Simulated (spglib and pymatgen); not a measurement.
Rb₃TiF₇ structure problem

```cif
data_F14Rb6Ti2
_chemical_formula_sum 'Rb6 Ti2 F14'
_space_group_name_H-M_alt 'P4/mbm'
_space_group_IT_number 127
_space_group_name_Hall '-P 4 2ab'
_cell_length_a 8.06005
_cell_length_b 8.06005
_cell_length_c 5.93621
_cell_angle_alpha 90.000
_cell_angle_beta 90.000
_cell_angle_gamma 90.000
loop_
_atom_site_label
_atom_site_type_symbol
_atom_site_symmetry_multiplicity
_atom_site_Wyckoff_symbol
_atom_site_fract_x
_atom_site_fract_y
_atom_site_fract_z
_atom_site_occupancy
Rb1 Rb 4 h 0.31079 0.18921 0.50000 1
Rb2 Rb 2 a 0.00000 0.00000 0.00000 1
Ti1 Ti 2 d 0.00000 0.50000 0.00000 1
F1 F 8 k 0.11398 0.38602 0.22770 1
F2 F 2 b 0.50000 0.50000 0.50000 1
F3 F 4 g 0.33548 0.16452 0.00000 1
```

Question: Which lines does a powder of this crystal give with Cu Kα radiation (λ = 1.54184 Å)?

Answer: Simulated powder pattern, Cu Kα, λ = 1.54184 Å (kinematic, ideal powder, no thermal factors, no anomalous dispersion; the 30 strongest lines at most, above 1 %, up to 2θ = 90°):

```json
[
 {"2θ (°)": "24.70", "d (Å)": "3.605", "I/Imax (%)": "20", "hkl": "(210)"},
 {"2θ (°)": "26.74", "d (Å)": "3.334", "I/Imax (%)": "100", "hkl": "(201)"},
 {"2θ (°)": "28.98", "d (Å)": "3.081", "I/Imax (%)": "26", "hkl": "(211)"},
 {"2θ (°)": "30.11", "d (Å)": "2.968", "I/Imax (%)": "32", "hkl": "(002)"},
 {"2θ (°)": "31.39", "d (Å)": "2.850", "I/Imax (%)": "44", "hkl": "(220)"},
 {"2θ (°)": "34.06", "d (Å)": "2.633", "I/Imax (%)": "5.0", "hkl": "(112)"},
 {"2θ (°)": "35.21", "d (Å)": "2.549", "I/Imax (%)": "29", "hkl": "(310)"},
 {"2θ (°)": "39.32", "d (Å)": "2.291", "I/Imax (%)": "52", "hkl": "(212)"},
 {"2θ (°)": "40.35", "d (Å)": "2.235", "I/Imax (%)": "8.4", "hkl": "(320)"},
 {"2θ (°)": "44.05", "d (Å)": "2.056", "I/Imax (%)": "32", "hkl": "(222)"},
 {"2θ (°)": "46.45", "d (Å)": "1.955", "I/Imax (%)": "18", "hkl": "(410)"},
 {"2θ (°)": "46.99", "d (Å)": "1.934", "I/Imax (%)": "9.8", "hkl": "(312)"},
 {"2θ (°)": "49.06", "d (Å)": "1.857", "I/Imax (%)": "13", "hkl": "(411)"},
 {"2θ (°)": "50.44", "d (Å)": "1.809", "I/Imax (%)": "5.6", "hkl": "(331)"},
 {"2θ (°)": "50.65", "d (Å)": "1.802", "I/Imax (%)": "7.1", "hkl": "(420)"},
 {"2θ (°)": "51.45", "d (Å)": "1.776", "I/Imax (%)": "15", "hkl": "(203)"},
 {"2θ (°)": "53.11", "d (Å)": "1.725", "I/Imax (%)": "9.6", "hkl": "(421)"},
 {"2θ (°)": "55.09", "d (Å)": "1.667", "I/Imax (%)": "11", "hkl": "(402)"},
 {"2θ (°)": "56.36", "d (Å)": "1.633", "I/Imax (%)": "15", "hkl": "(412)"},
 {"2θ (°)": "60.06", "d (Å)": "1.541", "I/Imax (%)": "10", "hkl": "(422)"},
 {"2θ (°)": "62.59", "d (Å)": "1.484", "I/Imax (%)": "7.4", "hkl": "(004)"},
 {"2θ (°)": "67.33", "d (Å)": "1.391", "I/Imax (%)": "5.7", "hkl": "(413)"},
 {"2θ (°)": "67.80", "d (Å)": "1.382", "I/Imax (%)": "5.0", "hkl": "(530)"},
 {"2θ (°)": "70.04", "d (Å)": "1.343", "I/Imax (%)": "4.5", "hkl": "(600)"},
 {"2θ (°)": "71.70", "d (Å)": "1.316", "I/Imax (%)": "7.0", "hkl": "(224)"},
 {"2θ (°)": "73.90", "d (Å)": "1.282", "I/Imax (%)": "5.1", "hkl": "(314)"},
 {"2θ (°)": "75.94", "d (Å)": "1.253", "I/Imax (%)": "12", "hkl": "(532)"},
 {"2θ (°)": "76.44", "d (Å)": "1.246", "I/Imax (%)": "6.6", "hkl": "(621)"},
 {"2θ (°)": "78.09", "d (Å)": "1.224", "I/Imax (%)": "9.0", "hkl": "(602)"},
 {"2θ (°)": "81.42", "d (Å)": "1.182", "I/Imax (%)": "6.1", "hkl": "(414)"}
]
```

Coordinates from mp-12245 of the Materials Project (computed, not measured). Worked out with spglib and pymatgen to 0.01 Å.
